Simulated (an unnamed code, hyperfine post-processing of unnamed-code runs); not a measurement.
# From spin density to shift: 205Tl in GdTlS2

A spin-polarised calculation (DFT, PBEsol+U, plane-wave PAW, default files (PAW set soft_2), collinear spin, scalar-relativistic; the unnamed code) with all Gd moments parallel (S = 3.5 each) puts a spin density ρ↑ − ρ↓ of -1.615 e/Å³, counted along the moments, at one Tl nucleus (12 Gd through links of 94° (12) and 169° (6)). Take g = 2, spin-only moments and Θ = 0 K (a pure Curie law); γ/2π of 205Tl is 24.9749 MHz/T.

**Task.** Find the contact field, the hyperfine constant and the contact shift at 298 K and 360 K, supposing that the crystal is a paramagnet with these local moments at both.

1. A spin density ρ_s carries a moment density μB ρ_s, and the contact field is B_c = (2μ₀/3) μB ρ_s. For 1 e/Å³ that is 7.769 T, so B_c = -12.55 T.

2. With H = A S·I summed over the ions, A = γB_c/(2πS) = 24.9749 × −12.55 / 3.5 = -89.6 MHz.

3. In a field B0 the paramagnet reaches only a fraction of saturation, M/M_sat = g μB (S + 1) B0 / [3 k_B (T − Θ)]. At 298 K this is 6.7622e-03 per tesla, or 4.77 % at 7.05 T.

4. The shift is that fraction of B_c over B0, so B0 drops out: δ = -12.55 × 6.7622e-03 × 10⁶ = -84900 ppm at 298 K.

5. At 360 K it scales by (298 − Θ)/(360 − Θ) = 0.828, to -70200 ppm.

6. The sign says that the spin at the nucleus is opposite to the Gd moments, as where spin polarisation outweighs delocalisation. Over this level and the 2 others of the session's ladder with the same moment and an open gap (any hybrids aside), the field runs from -12.6 to -3.88 T. The flip reverses only 4 of the 6 nearest couplings; if all are alike and farther ones are small, Θ would be near -13 K, and at 298 K every shift would be 0.96 times the value at Θ = 0. Orbital and pseudocontact parts are not included.

Wall times in the study that this comes from, which may hold more runs than are used here (unnamed code, GdTlS2, 8 atoms), all on 4 threads of Intel Xeon Platinum 8259CL at 2.50GHz (Skylake/Cascade Lake), shared host:

| run | level | k-mesh | cutoff | runs | wall time |
| --- | --- | --- | --- | --- | --- |
| relaxation of atoms and fields at the nuclei | PBEsol+U, spin-polarised | 6×6×6 | 420 eV | 1 | 1.8 min |
| SCF and fields at the nuclei | PBEsol+U, spin-polarised | 7×7×7 | 420 eV | 2 | 40 to 67 s each |
| SCF and fields at the nuclei | PBEsol, spin-polarised | 7×7×7 | 260 eV | 1 | 3.2 min |
| SCF and fields at the nuclei | r2SCAN, spin-polarised | 7×7×7 | 500 eV | 1 | 2.2 min |

[Hosts, paths, dates, database ids (printed as entryN), source tags and the programs' standing remarks are cut or masked in the printed files.]
